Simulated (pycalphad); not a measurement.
All values are pycalphad results on the COST 507 light-alloy database (1999) (1 atm), not direct measurements. The data set is of 1999 and partly superseded. Diffusion is slow at the low end, where real alloys seldom reach equilibrium.

Molar enthalpy of Zn-3.434Cu (wt.%) in equilibrium (SER reference):

```tsv
T (K)	H (kJ/mol)	phases
850	21.92	LIQUID
820	20.98	LIQUID
790	20.04	LIQUID
770	19.42	LIQUID
760	19.10	LIQUID
730	17.68	LIQUID + HCP_A3
700	16.16	LIQUID + HCP_A3
690	9.96	HCP_ZN + HCP_A3
680	9.65	HCP_ZN + HCP_A3
670	9.35	HCP_ZN + HCP_A3
640	8.45	HCP_ZN + HCP_A3
610	7.56	HCP_ZN + HCP_A3
580	6.68	HCP_ZN + HCP_A3
550	5.82	HCP_ZN + HCP_A3
520	4.97	HCP_ZN + HCP_A3
490	4.12	HCP_ZN + HCP_A3
460	3.29	HCP_ZN + HCP_A3
430	2.48	HCP_ZN + HCP_A3
400	1.67	HCP_ZN + HCP_A3
370	0.87	HCP_ZN + HCP_A3
340	0.08	HCP_ZN + HCP_A3
310	-0.69	HCP_ZN + HCP_A3
```

Cooling from 760 K to 690 K, across the freezing range, releases 9.1 kJ/mol, or 140 J/g. The slope is 31 J/(mol K) in the liquid and 30 J/(mol K) just below the solidus, where it includes any heat of precipitation. Liquidus 750 K, solidus 694 K. Changes were sought between steps of 10 K, so a narrower field can be missed.

HCP_A3 is hcp; HCP_ZN is hcp (Zn). In Cu-Zn the hcp model also describes the ε phase near CuZn₄.
